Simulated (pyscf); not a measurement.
Cl–GeH(Cl)–Cl + F–SiH₂–SiH₃ → Cl–Ge:–Cl [singlet] + H₃Si–SiH₂–Cl + hydrogen fluoride (HF), a multi-bond step (singlet surface; Cl–Ge, Ge–H, F–Si broken, Cl–Si, F–H formed). Single points on ωB97X-D3(BJ)/def2-SVP structures (PySCF, gas phase). Energies in kcal/mol from the separated reactants.

Small-basis levels: PySCF, no dispersion term, spherical d functions. Cost: rough CPU time at the saddle relative to B3LYP/6-31G*+LANL2DZ, from one job on a shared machine.

| level | barrier | reaction energy | cost |
|---|---|---|---|
| MP2/6-31G*+LANL2DZ | 57.4 | +36.2 | 0.2 |
| SVWN5/6-31G*+LANL2DZ | 28.6 | +40.8 | 1 |
| B3LYP/3-21G | 35.3 | +49.1 | 1.0 |
| B3LYP/LANL2DZ | ___ | +23.0 | 0.5 |
| B3LYP/6-31G*+LANL2DZ | ___ | +36.2 | 1 |
| M06-2X/6-31G*+LANL2DZ | 47.8 | +39.6 | 2 |
| B3LYP/def2-SVP | 47.4 | +32.2 | 2 |
| ωB97M-D3(BJ)/def2-TZVP | ___ | +32.5 | – |

Task: What belongs in the gaps?

Result: 
- B3LYP/LANL2DZ, barrier: 38.3
- B3LYP/6-31G*+LANL2DZ, barrier: 51.6
- ωB97M-D3(BJ)/def2-TZVP, barrier: 50.2

Against the last row the barrier runs from -21.7 (SVWN5/6-31G*+LANL2DZ) to +7.2 kcal/mol (MP2/6-31G*+LANL2DZ). At SVWN5/6-31G*+LANL2DZ, B3LYP/3-21G this geometry lies under one side, so the entry may be no barrier of that level: it is a single point on another level's saddle. ωB97M-D3(BJ)/def2-TZVP has limits of its own. On the reactant side the descent ends in a complex (not fully relaxed), 4.7 kcal/mol under the separated species and 55.8 kcal/mol under the saddle at ωB97X-D3(BJ)/def2-TZVP. On the product side the descent ends in a bound adduct (not fully relaxed), 13.7 kcal/mol under the separated species and 27.4 kcal/mol under the saddle at ωB97X-D3(BJ)/def2-TZVP. One saddle was located; it need not be the lowest between these sides. In the def2 sets elements up to Kr have no core potential.
